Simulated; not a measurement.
The gradient vanishes at this geometry of TiCl2(CH3)2.

```xyz
11

Ti    -0.6082     0.0000    -0.5315
C     -0.7390     0.0000     1.5224
H     -1.7961     0.0000     1.8299
H     -0.2408    -0.9025     1.9124
H     -0.2408     0.9025     1.9124
C      1.4017     0.0000    -0.9887
H      1.9530     0.0000    -0.0326
H      1.6657    -0.9009    -1.5629
H      1.6657     0.9009    -1.5629
Cl    -1.5306     1.8699    -1.2494
Cl    -1.5306    -1.8699    -1.2494
```
Charge 0, spin multiplicity 1.

### Question
Is this stationary point a minimum or a saddle point for PBE/def2-TZVP, restricted? Give the evidence from the Hessian.

### Answer
First-order saddle, 93i cm⁻¹. Vibrational wavenumbers (cm⁻¹): 93i, 105, 122, 134, 136, 151, 161, 388, 415, 416, 471, 484, 543, 551, 554, 1084, 1096, 1351, 1351, 1359, 1359, 2945, 2949, 3041, 3042, 3051, 3061. The lowest imaginary mode moves mainly H7, H8, H9. Stepping along it and relaxing lowers the energy by 0.54 kcal/mol: the bonds are kept, in a shape that is tetrahedral (that point against this one: another conformation, C–Ti–C–H torsions 60/180° against 0/60/119/180°), and the point group is then C2v (minimum).
